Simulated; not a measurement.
# Decaying states in the gap of HfTeSe4

Wanted: the complex bands of HfTeSe4 across its gap.

Method: PBE DFT, plane waves, PAW files, in the first sound run; inputs show where later runs differ.

### Step 1. The structure

It takes space group P2/m (No. 10, monoclinic). Conventional cell: a = 6.627 Å, b = 3.867 Å, c = 6.849 Å, α = 90.00°, β = 90.37°, γ = 90.00°. Nearest to Hf lie 6 Se at 2.69 to 2.71 Å. Nearest to Te lie 6 Se at 2.81 Å. Nearest to Se lie 2 Hf at 2.71 Å and 1 Te at 2.81 Å. Nearest to Se lie 1 Hf at 2.69 Å and 2 Te at 2.81 Å. Farther neighbours and most contacts between anions are not listed.

### Step 2. The bulk crystal and its band edges

The energy window and the wavevectors of the next steps follow from the band edges, so these are searched first, off the mesh as well.

The input, input.yaml:

```yaml
crystal:
  lattice:
    - [6.626862, 0.0, 0.0]
    - [0.0, 3.866784, 0.0]
    - [-0.04417, 0.0, 6.848596]
  atoms:
    - { symbol: Hf, position: [0.0, 0.5, 0.5] }
    - { symbol: Te, position: [0.0, 0.0, 0.0] }
    - { symbol: Se, position: [0.764742, 0.0, 0.656653] }
    - { symbol: Se, position: [0.242407, 0.5, 0.81722] }
    - { symbol: Se, position: [0.757593, 0.5, 0.18278] }
    - { symbol: Se, position: [0.235258, 0.0, 0.343347] }
kpoints:
  mp_grid: { grid: [4, 6, 4] }
  band_path: { path: [VBM, CBM], npoints: 30 }
scf:
  occupations: { method: fixed }
hamiltonian:
  xc: pbe
output:
  eigenvalues: true
```

The run is started by

```bash
$ dft run input.yaml --threads 2 --pin off --max-ram 4096MiB --backend cpu --events-out ev --progress --plain --runs-dir out
```

Numbers of over 12 decimals in the logs are rounded to 6 here.

Log:

```text
Engine: dft, aarch64-unknown-linux-gnu
Pseudopotentials: kind: paw
Pseudopotential: Hf, paw, valence charge 26, recommended cutoff 420 eV (normal), Hf.paw
Pseudopotential: Te, paw, valence charge 16, recommended cutoff 420 eV (normal), Te.paw
Pseudopotential: Se, paw, valence charge 16, recommended cutoff 420 eV (normal), Se.paw
Functional definition: PBE
  parameter kappa = 0.804
  parameter beta = 0.066725
  exchange = pbe_x(kappa = kappa, mu = beta*pi^2/3)
  correlation = pbe_c(beta = beta)
Crystal: 6 atoms, lattice volume = 175.493 Å³
Basis set: ecut = 420 eV, 3423 PW (Γ)
Bands: 64, of which v1, the nominal top of the filled ones, is band 53 counted from 1 (52 counted from 0)
Symmetry: 4 space group operations
Space group: P2/m (ITA 10), of the structure as read, at distance tolerance 5.6e-5 Å
k-points: 40 of 96
Non-local potential: Hf, projectors of the file, l = 0: 3, l = 1: 2, l = 2: 2, l = 3: 3
Non-local potential: Te, projectors of the file, l = 0: 2, l = 1: 2, l = 2: 2, l = 3: 2
Non-local potential: Se, projectors of the file, l = 0: 2, l = 1: 2, l = 2: 3, l = 3: 1
PAW form: soft (Blöchl's): semilocal exchange-correlation on the pseudo side does not see the compensation charge
PAW one-centre angular grid: Hf, 590 points (default); XC on 64 Gauss nodes
PAW one-centre angular grid: Te, 590 points (default); XC on 64 Gauss nodes
PAW one-centre angular grid: Se, 590 points (default); XC on 64 Gauss nodes
Initial density: superposition of atomic densities (neutral atoms: chi_scale 0, normalization atom), corrected by the library's trained network
Initial wavefunctions: pseudopotential atomic-orbital guess
Functional: x = pbe(κ = 0.804, μ = 0.219515), c = pbe(β = 0.066725)
SCF iter   1: F=—  HF=-44581.580204 eV  |F-HF|=—  |Δ(HF+E_count)|=         —  Δρ=2.16e-3  dr2=1.92e-2  ethr=1.77e-3  ⟨swp⟩=4.9  Hψ=7607  notcnv=0  defer=341
preconditioner: auto → Resta (q_TF=auto, 2.508 Å⁻¹)  ε∞=4.0  [insulator: Δε(μ)=0.980 eV  Ē_g=11.243 eV  n_scr=46 (ndim 8)  ℏωp=19.4 eV  f_vac=0.178  ε∞_Penn≈4.0]
SCF iter   2: F=—  HF=-44581.578788 eV  |F-HF|=—  |Δ(HF+E_count)|=   1.42e-3  Δρ=1.02e-3  dr2=1.34e-3  ethr=1.81e-5  ⟨swp⟩=2.0  Hψ=3887  notcnv=0  defer=360
SCF iter   3: F=—  HF=-44581.579218 eV  |F-HF|=—  |Δ(HF+E_count)|=   4.30e-4  Δρ=4.93e-4  dr2=3.93e-4  ethr=1.26e-6  ⟨swp⟩=2.0  Hψ=3485  notcnv=0  defer=358
SCF iter   4: F=—  HF=-44581.579423 eV  |F-HF|=—  |Δ(HF+E_count)|=   2.04e-4  Δρ=1.73e-4  dr2=5.72e-5  ethr=3.71e-7  ⟨swp⟩=2.0  Hψ=4518  notcnv=0  defer=300
SCF iter   5: F=—  HF=-44581.579437 eV  |F-HF|=—  |Δ(HF+E_count)|=   1.48e-5  Δρ=5.38e-5  dr2=6.76e-6  ethr=5.40e-8  ⟨swp⟩=2.0  Hψ=4490  notcnv=0  defer=190
SCF iter   6: F=—  HF=-44581.579445 eV  |F-HF|=—  |Δ(HF+E_count)|=   7.45e-6  Δρ=2.65e-5  dr2=1.71e-6  ethr=6.38e-9  ⟨swp⟩=2.0  Hψ=3277  notcnv=0  defer=196
SCF iter   7: F=—  HF=-44581.579447 eV  |F-HF|=—  |Δ(HF+E_count)|=   2.51e-6  Δρ=5.84e-6  dr2=1.04e-7  ethr=1.61e-9  ⟨swp⟩=2.0  Hψ=4490  notcnv=0  defer=200
SCF iter   8: F=-44581.579448 eV  HF=-44581.579448 eV  |F-HF|=1.36e-8  |Δ(HF+E_count)|=   1.75e-7  Δρ=2.16e-6  dr2=1.55e-8  ethr=9.43e-11  ⟨swp⟩=10.0  Hψ=10102  notcnv=0
SCF 1 converged in 8 iterations: F = -44581.579448 eV  dr2 = 1.55e-8
  greatest PAW one-centre occupation: 1.000 electrons in one spin orbital (limit 2), on the Se atom at site 4 (counted from 0), in its partial waves of l = 2
NSCF: frozen V_eff on 80 k-points
NSCF: frozen V_eff on 80 k-points
[...]
SCF converged after 8 iterations
Free energy (F): -44581.579448 eV
Harris-Foulkes:  -44581.579448 eV  (|F-HF|=1.36e-8)
Internal energy: -44581.579448 eV  (E = F + TS)
E sigma→0 (E₀):  -44581.579448 eV
Fermi energy:    7.788529 eV
--- Per-component energies (eV) ---
  E_band       = -2096.699647
  E_kinetic    = 1071.450439
  E_local      = -20504.194460  (includes V_loc(G=0)·N_el)
  E_nonlocal   = -3938.314515
  E_hartree    = 10055.395944
  E_xc         = -839.532679
  E_vxc        = -760.584871  (∫ρ·V_xc dr)
  E_paw        = -19232.377167  (= ΣΔE_a)
  E_vpaw       = 1924.153889  (= ΣTr[D̂ρ^β])
  E_aug_tail   = -0.002514  (compensation charges beyond the density's cutoff)
  E_ewald      = -11194.004495
  E_smearing   = -0.000000  (= −TS)
  E_closure    = 0.000000  (closes the sum)
  Σ components = -44581.579448   (vs F -44581.579448, Δ=0.00e0)
--- Band table (eV; the first three rows and the last of 40) ---
  k-point 0: bands = [... 49 lower, 6.9092, 7.1299, 7.3626, 7.4188, 8.8891, 9.0922, 9.7379, 10.2839, ... 7 higher]
  k-point 1: bands = [... 49 lower, 6.6500, 7.1827, 7.4097, 7.4123, 9.0980, 9.3054, 9.5320, 9.9367, ... 7 higher]
  k-point 2: bands = [... 49 lower, 6.6426, 7.4164, 7.4413, 7.7885, 8.7430, 9.1421, 9.3737, 10.1253, ... 7 higher]
  k-point 39: bands = [... 49 lower, 6.0504, 6.1946, 6.6102, 6.6317, 9.5429, 9.5508, 10.0116, 10.1094, ... 7 higher]
```

Elapsed: 3 min, on 2 threads of Arm Neoverse N1, shared host; peak memory 0.69 GiB; 5.2 min of CPU time.

Numbers from this step:

- free energy: -44581.5794 eV
- Fermi energy: 7.789 eV
- gap on the k-mesh: 0.9545 eV
- gap on path: 0.9545 eV, by band count; negative where bands overlap
- direct gap on path: 0.9545 eV
- edge places on path: 0, 0 1/A along the path

Levels at VBM (eV): -4.83, -4.02, -3.42, -3.24, -2.56, -2.05, -2.00, -1.76, -1.15, -0.37, -0.35, 0.00, 0.95, 1.35, 1.59, 2.34, 2.91, 2.97, 4.86, 5.06, 5.09, 5.91, 6.50.

The searched edges give 0.954 eV, as on the mesh.

### Step 3. Decaying states in the gap

This step: PBE DFT, plane waves, PAW files; complex bands by layer matching along the plane's normal.

The same crystal is laid in a cell whose first two vectors span the (001) plane (indices of the standard conventional cell, whose axes can be ordered otherwise than in the bulk input). At fixed energy and wavevector in the plane the solver finds all kz, real and complex. A few wavevectors are listed, (0, 0) and (0.5, 0) in units of the plane's reciprocal vectors; the slowest state needn't be among them.

The input, input.yaml:

```yaml
crystal:
  lattice:
    - [6.626862, 0.0, 0.0]
    - [0.0, 3.866784, 0.0]
    - [0.04417, 0.0, 6.848596]
  atoms:
    - { symbol: Hf, position: [0.0, 0.5, 0.5] }
    - { symbol: Te, position: [0.0, 0.0, 0.0] }
    - { symbol: Se, position: [0.235258, 0.0, 0.656653] }
    - { symbol: Se, position: [0.757593, 0.5, 0.81722] }
    - { symbol: Se, position: [0.242407, 0.5, 0.18278] }
    - { symbol: Se, position: [0.764742, 0.0, 0.343347] }
kpoints:
  mp_grid: { grid: [4, 6, 4] }
scf:
  occupations: { method: fixed }
hamiltonian:
  xc: pbe
output:
  eigenvalues: true
  transmission:
    leads: [[0, 0]]
    kpoints: [[0.0, 0.0], [0.5, 0.0]]
    e_range: [-1.0, 1.95]
    de: 0.06
```

Log:

```text
[...]
Crystal: 6 atoms, lattice volume = 175.493 Å³
Basis set: ecut = 420 eV, 3423 PW (Γ)
Bands: 64, of which v1, the nominal top of the filled ones, is band 53 counted from 1 (52 counted from 0)
Symmetry: 4 space group operations
[...]
k-points: 40 of 96
[...]
SCF iter   1: F=—  HF=-44581.580218 eV  |F-HF|=—  |Δ(HF+E_count)|=         —  Δρ=2.16e-3  dr2=1.91e-2  ethr=1.77e-3  ⟨swp⟩=4.9  Hψ=7616  notcnv=0  defer=340
[...]
SCF iter   8: F=-44581.579448 eV  HF=-44581.579448 eV  |F-HF|=1.39e-8  |Δ(HF+E_count)|=   1.76e-7  Δρ=2.15e-6  dr2=1.53e-8  ethr=9.43e-11  ⟨swp⟩=9.9  Hψ=9991  notcnv=0
SCF 1 converged in 8 iterations: F = -44581.579448 eV  dr2 = 1.53e-8
[...]
transmission: 9 of 18 steps passed
transmission: 18 of 18 steps passed
SCF converged after 8 iterations
Free energy (F): -44581.579448 eV
[...]
Internal energy: -44581.579448 eV  (E = F + TS)
E sigma→0 (E₀):  -44581.579448 eV
Fermi energy:    7.788529 eV
[...]
--- Band table (eV; the first three rows and the last of 40) ---
  k-point 0: bands = [... 49 lower, 6.9092, 7.1299, 7.3626, 7.4188, 8.8891, 9.0922, 9.7379, 10.2839, ... 7 higher]
  k-point 1: bands = [... 49 lower, 6.6500, 7.1827, 7.4097, 7.4123, 9.0980, 9.3054, 9.5320, 9.9367, ... 7 higher]
  k-point 2: bands = [... 49 lower, 6.6426, 7.4164, 7.4413, 7.7885, 8.7430, 9.1421, 9.3737, 10.1253, ... 7 higher]
  k-point 39: bands = [... 49 lower, 6.0504, 6.1946, 6.6102, 6.6317, 9.5429, 9.5508, 10.0116, 10.1094, ... 7 higher]
--- Transmission ---
  basis      : 227 plane waves across, 9 finite elements along
  points     : 2, as listed
  energies   : 50 from -1.000000 to 1.940000 eV about the Fermi level, 0.060000 eV apart; the leads are filled to 0.477249 eV, and channels, transmission and decay are at 0.500000 eV
  crystal 0  : Se4Te1Hf1, at the sites [0, 0], period 6.8486 Å: whole cells are its period
    offset         : up to 0.0000 Å between an atom of the period and one for which it stands
    channels       : 0.000000e0 a spin
    conductance    : none, the energies end too early or step too widely for 300 K: set another output.transmission.e_range or a lower de, or, where they end at an eighth of basis.ecutwfc, a higher one
    slowest decay  : 0.0893 /Å at (0.0000, 0.0000)
```

The job ended after 1.8 min (2 threads; peak memory 0.91 GiB).

Numbers from this step:

```yaml
level_to_which_the_leads_are_filled: 0.4772 eV from the Fermi level
decay_constant_at_the_filling_level_zone_centre: 0.08928 Å⁻¹
decay_constant_at_the_filling_level_slowest_listed_point: 0.0893 Å⁻¹
```

K parallel (0, 0); values up to 1.5 1/Å, a degenerate pair printed once or twice; energies at which all values exceed this have no row. The Im kz of the slowest decaying states by energy, zero at the highest filled level on the SCF mesh:

```csv
energy (eV),decay 1 (Å⁻¹),decay 2 (Å⁻¹),decay 3 (Å⁻¹),decay 4 (Å⁻¹)
-1.00,0.147,0.294,0.688,0.894
-0.88,0.130,0.325,0.573,0.927
-0.70,0.0625,0.0768,0.333,0.449
-0.58,0.113,0.317,0.355,0.908
-0.40,0.149,0.182,0.182,0.886
-0.28,0.180,0.201,0.272,0.305
-0.10,0.192,0.201,0.330,0.341
0.02,0.0266,0.186,0.221,0.362
0.20,0.0738,0.181,0.240,0.379
0.32,0.0849,0.175,0.250,0.384
0.44,0.0892,0.168,0.258,0.385
0.62,0.0853,0.152,0.267,0.379
0.74,0.0749,0.137,0.272,0.370
0.92,0.0340,0.103,0.278,0.350
1.04,0.0620,0.281,0.330,0.451
1.22,0.284,0.286,0.388,0.447
1.34,0.125,0.244,0.287,0.434
1.52,0.00665,0.134,0.287,0.477
1.64,0.0603,0.287,0.473,0.558
1.82,0.0773,0.285,0.454,0.566
1.94,0.0744,0.284,0.445,0.561
```

K parallel (0, 0). Table of Re kz of states that move upwards by energy, zero at the highest filled level on the SCF mesh:

```csv
energy (eV),channel 1 (Å⁻¹),channel 2 (Å⁻¹)
-1.00,-0.0863,-
-0.88,-0.00543,-
-0.82,-,-
-0.70,-,-
-0.58,0.244,-
-0.52,0.271,-
-0.40,0.164,0.326
-0.28,0.331,-
-0.16,0.373,-
-0.10,0.394,-
0.02,-,-
0.14,-,-
0.20,-,-
0.32,-,-
0.44,-,-
0.50,-,-
0.62,-,-
0.74,-,-
0.80,-,-
0.92,-,-
1.04,-0.401,-
1.10,-0.380,-
1.22,-0.339,0.0934
1.34,0.140,-
1.46,-0.289,0.188
1.52,-,-
1.64,-0.330,-
1.76,-0.216,-
1.82,-0.166,-
1.94,-0.0394,-
```

K parallel (0.5, 0); values up to 1.5 1/Å, a degenerate pair printed once or twice; energies at which all values exceed this have no row. Im kz of the slowest decaying states against energy, zero at the highest filled level on the SCF mesh:

```csv
energy (eV),decay 1 (Å⁻¹),decay 2 (Å⁻¹),decay 3 (Å⁻¹),decay 4 (Å⁻¹)
-1.000,0.00411,0.0171,0.144,0.186
-0.820,0.0760,0.0861,0.220,0.289
-0.580,0.0612,0.259,0.272,0.849
-0.400,0.146,0.298,0.322,0.828
-0.220,0.177,0.267,0.318,0.357
0.020,0.0451,0.201,0.338,0.375
0.200,0.0918,0.198,0.223,0.349
0.380,0.110,0.173,0.258,0.357
0.620,0.116,0.148,0.284,0.363
0.800,0.107,0.122,0.296,0.356
0.980,0.0820,0.0834,0.304,0.331
1.220,0.219,0.278,0.280,0.482
1.400,0.212,0.364,0.442,0.454
1.580,0.0600,0.344,0.423,0.496
1.820,0.0370,0.343,0.399,0.516
```

K parallel (0.5, 0). Re kz of states that move upwards against energy, zero at the highest filled level on the SCF mesh:

```csv
energy (eV),channel 1 (Å⁻¹),channel 2 (Å⁻¹),channel 3 (Å⁻¹)
-1.00,-,-,-
-0.94,-,-,-
-0.82,-,-,-
-0.76,-,-,-
-0.70,-,-,-
-0.58,0.229,-,-
-0.52,0.254,-,-
-0.46,-0.315,0.275,-
-0.34,0.312,-,-
-0.28,0.331,-,-
-0.22,0.350,-,-
-0.10,0.394,-,-
-0.04,0.429,-,-
0.02,-,-,-
0.14,-,-,-
0.20,-,-,-
0.26,-,-,-
0.38,-,-,-
0.44,-,-,-
0.50,-,-,-
0.56,-,-,-
0.68,-,-,-
0.74,-,-,-
0.80,-,-,-
0.92,-,-,-
0.98,-,-,-
1.04,-,-,-
1.16,-0.417,0.0567,-
1.22,-0.334,0.0998,-
1.28,-0.442,0.0757,-
1.40,-0.355,0.127,-
1.46,-0.334,0.144,-
1.52,-0.314,0.160,-
1.64,-0.350,-0.274,0.195
1.70,-0.289,-,-
1.76,-0.240,-,-
1.88,-0.153,-,-
1.94,-0.107,-,-
```

At the listed wavevectors the last open channel is at -0.04 eV and the next at +0.98 eV on the grid. At +0.50 eV, the grid energy nearest the filling level (the middle of the gap on the SCF mesh), the slowest state at the listed wavevectors decays with κ = 0.0893 Å⁻¹, its amplitude falling by e over 11 Å. Through 1 nm of this crystal that state's transmission falls by exp(−2 × 0.0893 Å⁻¹ × 10 Å) = 0.17.

### Step 4. Decay over the two-dimensional zone

The listed points could miss the slowest state, so one energy near mid-gap is solved on a mesh of 6×12.

input.yaml: that of step 3 with these lines changed.

```diff
@@ -20,6 +20,2 @@
   eigenvalues: true
-  transmission:
-    leads: [[0, 0]]
-    kpoints: [[0.0, 0.0], [0.5, 0.0]]
-    e_range: [-1.0, 1.95]
-    de: 0.06
+  transmission: { leads: [[0, 0]], kmesh: [6, 12], e_range: [0.48, 0.49], de: 0.05 }
```

Log:

```text
[...]
Crystal: 6 atoms, lattice volume = 175.493 Å³
Basis set: ecut = 420 eV, 3423 PW (Γ)
Bands: 64, of which v1, the nominal top of the filled ones, is band 53 counted from 1 (52 counted from 0)
Symmetry: 4 space group operations
[...]
k-points: 40 of 96
[...]
SCF iter   1: F=—  HF=-44581.580218 eV  |F-HF|=—  |Δ(HF+E_count)|=         —  Δρ=2.16e-3  dr2=1.91e-2  ethr=1.77e-3  ⟨swp⟩=4.9  Hψ=7616  notcnv=0  defer=340
[...]
SCF iter   8: F=-44581.579448 eV  HF=-44581.579448 eV  |F-HF|=1.39e-8  |Δ(HF+E_count)|=   1.76e-7  Δρ=2.15e-6  dr2=1.53e-8  ethr=9.43e-11  ⟨swp⟩=9.9  Hψ=9991  notcnv=0
SCF 1 converged in 8 iterations: F = -44581.579448 eV  dr2 = 1.53e-8
[...]
transmission: 36 of 252 steps passed
transmission: 72 of 252 steps passed
[...]
transmission: 252 of 252 steps passed
SCF converged after 8 iterations
Free energy (F): -44581.579448 eV
[...]
Internal energy: -44581.579448 eV  (E = F + TS)
E sigma→0 (E₀):  -44581.579448 eV
Fermi energy:    7.788529 eV
[...]
--- Band table (eV; the first three rows and the last of 40) ---
  k-point 0: bands = [... 49 lower, 6.9092, 7.1299, 7.3626, 7.4188, 8.8891, 9.0922, 9.7379, 10.2839, ... 7 higher]
  k-point 1: bands = [... 49 lower, 6.6500, 7.1827, 7.4097, 7.4123, 9.0980, 9.3054, 9.5320, 9.9367, ... 7 higher]
  k-point 2: bands = [... 49 lower, 6.6426, 7.4164, 7.4413, 7.7885, 8.7430, 9.1421, 9.3737, 10.1253, ... 7 higher]
  k-point 39: bands = [... 49 lower, 6.0504, 6.1946, 6.6102, 6.6317, 9.5429, 9.5508, 10.0116, 10.1094, ... 7 higher]
--- Transmission ---
  basis      : 227 plane waves across, 9 finite elements along
  points     : 28, standing for a mesh of 6 x 12
  energies   : 1 from 0.480000 to 0.480000 eV about the Fermi level; the leads are filled to 0.477249 eV, and channels, transmission and decay are at 0.480000 eV
  crystal 0  : Se4Te1Hf1, at the sites [0, 0], period 6.8486 Å: whole cells are its period
[...]
channels       : 0.000000e0 a spin
    conductance    : none, crystal 0 has no channel at the energies, or these end too early or step too widely for 300 K: set another output.transmission.e_range or a lower de, or, where they end at an eighth of basis.ecutwfc, a higher one
    slowest decay  : 0.0748 /Å at (0.5000, 0.5000)
```

Elapsed: 2.7 min, on 2 threads; peak memory 0.99 GiB.

Numbers from this step:

- least decay constant on the mesh: 0.0748 Å⁻¹

Slowest decay constant (1/Å; 0 where a channel is open) over k1 and k2. At 0.4800 eV from the Fermi level.

Ten even steps from '0' (0.075) to '9' (0.230):
```
123532
999999
555655
654545
988988
221012
988988
654545
555655
999999
123532
001210
```
Columns: k1 (b1) from -0.5 to 0.333; rows upwards: k2 (b2) from -0.5 to 0.417.

The least value on the mesh is 0.0748 Å⁻¹ at +0.48 eV. At that energy the listed points give about 0.0893 Å⁻¹ by interpolation, so they missed the slowest state.

### Step 5. Band edges under strain, strain -0.01

This step: PBE DFT, plane waves, PAW files.

The edges again under strain -0.01, with the ions at fixed fractions.

input.yaml: that of step 4 with these lines changed.

```diff
@@ -2,5 +2,5 @@
   lattice:
-    - [6.626862, 0.0, 0.0]
-    - [0.0, 3.866784, 0.0]
-    - [0.04417, 0.0, 6.848596]
+    - [6.56059338, 0.0, 0.0]
+    - [0.0, 3.82811616, 0.0]
+    - [0.0437283, 0.0, 6.848596]
   atoms:
@@ -14,2 +14,3 @@
   mp_grid: { grid: [4, 6, 4] }
+  band_path: { path: [VBM, CBM], npoints: 30 }
 scf:
@@ -20,2 +21 @@
   eigenvalues: true
-  transmission: { leads: [[0, 0]], kmesh: [6, 12], e_range: [0.48, 0.49], de: 0.05 }
```

Log:

```text
[...]
Crystal: 6 atoms, lattice volume = 172.001 Å³
Basis set: ecut = 420 eV, 3357 PW (Γ)
Bands: 64, of which v1, the nominal top of the filled ones, is band 53 counted from 1 (52 counted from 0)
Symmetry: 4 space group operations
[...]
k-points: 40 of 96
[...]
SCF iter   1: F=—  HF=-44581.562180 eV  |F-HF|=—  |Δ(HF+E_count)|=         —  Δρ=2.19e-3  dr2=1.87e-2  ethr=1.77e-3  ⟨swp⟩=5.0  Hψ=7643  notcnv=0  defer=341
[...]
SCF iter   7: F=-44581.561403 eV  HF=-44581.561403 eV  |F-HF|=1.29e-7  |Δ(HF+E_count)|=   2.20e-6  Δρ=5.61e-6  dr2=9.16e-8  ethr=9.43e-11  ⟨swp⟩=8.2  Hψ=11098  notcnv=0
SCF 1 converged in 7 iterations: F = -44581.561403 eV  dr2 = 9.16e-8
[...]
NSCF: frozen V_eff on 80 k-points
[...]
SCF converged after 7 iterations
Free energy (F): -44581.561403 eV
[...]
Internal energy: -44581.561403 eV  (E = F + TS)
E sigma→0 (E₀):  -44581.561403 eV
Fermi energy:    8.092693 eV
[...]
--- Band table (eV; the first three rows and the last of 40) ---
  k-point 0: bands = [... 49 lower, 7.1767, 7.3650, 7.6723, 7.7168, 9.1937, 9.3773, 10.0979, 10.5855, ... 7 higher]
  k-point 1: bands = [... 49 lower, 6.9301, 7.4662, 7.7072, 7.7090, 9.3785, 9.6488, 9.8683, 10.1924, ... 7 higher]
  k-point 2: bands = [... 49 lower, 6.9240, 7.7180, 7.7267, 8.0927, 9.0337, 9.4434, 9.6953, 10.4026, ... 7 higher]
  k-point 39: bands = [... 49 lower, 6.2840, 6.4454, 6.8703, 6.8736, 9.8232, 9.8384, 10.3158, 10.4459, ... 7 higher]
```

Elapsed: 2.9 min, on 2 threads; peak memory 0.69 GiB; 5 min of CPU time.

This step gave:

```yaml
free_energy: -44581.5614 eV
fermi_energy: 8.093 eV
gap_on_the_k_mesh: 0.9410 eV
gap_on_path: 0.9410 eV, by band count; negative where bands overlap
direct_gap_on_path: 0.9410 eV
```

Levels at VBM (eV): -4.96, -4.13, -3.53, -3.30, -2.67, -2.13, -2.06, -1.79, -1.17, -0.37, -0.37, 0.00, 0.94, 1.35, 1.60, 2.31, 2.95, 3.02, 4.92, 5.04, 5.15, 5.97, 6.58.

The searched edges give 0.941 eV, as on the mesh.

[end of part 1 of 3]

[Logs are printed without paths, hosts, clocks, repeated set-up lines and the standing remarks that a program may print on its own settings, such as how far it seeks lower states.]

[Hosts, paths, dates, database ids (printed as entryN), source tags and the programs' standing remarks are cut or masked in the printed files.]
